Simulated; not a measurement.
We look at the energy of the reaction as written. Reaction: 2 V (bcc) + 3/2 O2 (gas) → cell A. Negative: the products are lower in energy.

Cell A: a sheet of composition V2O3, 5 atoms, hexagonal cell of 6.17 Å (33.0 Å²), symmetry P6/mmm within 0.02 Å, 0.0 Å thick under 16 Å of vacuum, in-plane vectors relaxed; planes from bottom to top: V2O3, all atoms in one plane; a model cell; spin state with PBE: parallel moments, net moment 4.0 μB a cell, k-point mesh 6×6×1.
```xyz
5
Lattice="6.1704 0.0000 0.0000 -3.0852 5.3437 0.0000 0.0000 0.0000 16.0000" Properties=species:S:1:pos:R:3 pbc="T T T"
V      0.0000     3.5625     8.0000
V      3.0852     1.7812     8.0000
O      3.0852     0.0000     8.0000
O     -1.5426     2.6719     8.0000
O      1.5426     2.6719     8.0000
```

Reference: V (bcc, Im-3m), 1 atom in the cell; spin state with PBE: no moments, k-point mesh 28×28×28 on the run's own vectors. Conventional cell: a = b = c = 2.999 Å, α = β = γ = 90.00°.

Reference: an isolated O2 molecule (triplet) in a box of 11 × 11 × 13 Å.

Plane-wave PAW calculations with the program, its PAW set soft_1, cutoff 420 eV, 500 eV for r2SCAN. The structures are at rest with PBE; other levels are single points on them. Neutral cells; Fermi-Dirac smearing of at most 0.10 eV in the solids, energies taken to zero width. The lattices are those relaxed with PBE, so at other levels the solids can be strained, which adds to the spread. A dispersion term (D3(BJ), or D4 for r2SCAN) was computed beside these levels and is taken off wherever the name lacks it. Space groups of crystals are read within 0.01 Å. Static lattices, no vibrational contributions. No structure search was made; lower ones may exist. No Hubbard U is applied. Spin states are those reached from the starting moments, not proven ground states. Cell A has symmetry P6/mmm within 0.02 Å and got no random move, so less symmetric positions, which may lie lower, weren't tried.

Problem. What is the computed value (PBE)?

Solution. -8.98 eV, for 2 V (bcc) + 3/2 O2 (gas) → cell A.

Problem. How does the value move with the functional?

Solution. 
```
Level   value (eV)  less PBE
------  ----------  --------
r2SCAN       -9.86     -0.88
```

The levels shown span 0.88 eV, from r2SCAN (-9.86) to PBE (-8.98).
